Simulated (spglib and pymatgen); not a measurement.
PbSO3: one structure

This cell was written in a non-standard basis with a shifted origin.

```
CELL_PARAMETERS angstrom
     -2.01421    -6.39603     5.16022
     -5.01749    -4.93210    -0.76474
     -2.23799    -9.95217     2.30559
ATOMIC_POSITIONS crystal
  O  0.87211 0.92042 0.69940
  O  0.66253 0.10602 0.44841
  O  0.32217 0.37048 0.24934
  O  0.97615 0.07464 0.94114
  O  0.42621 0.52470 0.49108
  O  0.63579 0.33910 0.74207
  Pb 0.04227 0.69129 0.48340
  Pb 0.25605 0.75383 0.70708
  S  0.98584 0.29681 0.43431
  S  0.31248 0.14831 0.75617
```

Q: Determine the space group and list the independent atoms.

A: Monoclinic, point group 2/m, Pearson symbol mP10; the primitive cell holds 10 atoms. Sites, in one of the equivalent choices of origin:

Space group P2₁/m (No. 11); a = 4.5656 Å, b = 5.4075 Å, c = 6.5080 Å, α = 90.00°, β = 106.55°, γ = 90.00°

```csv
atom,site,symmetry,x,y,z
Pb,2e,m,0.3569,0.2500,0.7187
S,2e,m,0.0867,0.2500,0.1757
O,4f,1,0.1980,0.0250,0.3271
O,2e,m,0.7366,0.2500,0.1335
```

Coordinates from mp-21190 of the Materials Project (computed, not measured). By spglib and pymatgen, symprec 0.01 Å.
